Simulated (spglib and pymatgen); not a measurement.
## Er$_{3}$Mg: one structure

A powder of Er$_{3}$Mg is tetragonal.

Simulated powder pattern, Cu Kα, λ = 1.54184 Å (kinematic, ideal powder, no thermal factors, no anomalous dispersion; the 18 strongest lines at most, above 1 %, up to 2θ = 90°):

| 2θ (°) | I/Imax (%) |
|---|---|
| 9.60 | 17 |
| 19.26 | 5.6 |
| 25.19 | 6.5 |
| 27.01 | 16 |
| 29.06 | 6.1 |
| 31.90 | 100 |
| 35.92 | 37 |
| 39.09 | 14 |
| 46.85 | 6.9 |
| 51.71 | 13 |
| 54.13 | 22 |
| 56.28 | 6.2 |
| 62.06 | 30 |
| 66.34 | 10 |
| 66.69 | 11 |
| 84.94 | 6.4 |
| 87.19 | 6.2 |
| 88.81 | 9.9 |

Question: What lattice and cell parameters give these lines?

Answer: Centring P, a = b = 3.5354 Å, c = 9.2173 Å, α = β = γ = 90.00°. Lines: 9.60° (001), 19.26° (002), 25.19° (100), 27.01° (101), 29.06° (003), 31.90° (102), 35.92° (110), 39.09° (004), 46.85° (113), 51.71° (200), 54.13° (114), 56.28° (105), 62.06° (212), 66.34° (106), 66.69° (204), 84.94° (302), 87.19° (310), 88.81° (216). The structure behind the pattern has space group P4/mmm (No. 123); the lines alone need not fix it.

Structure: Materials Project mp-1225566, relaxed with DFT. Worked out with spglib and pymatgen to 0.01 Å.
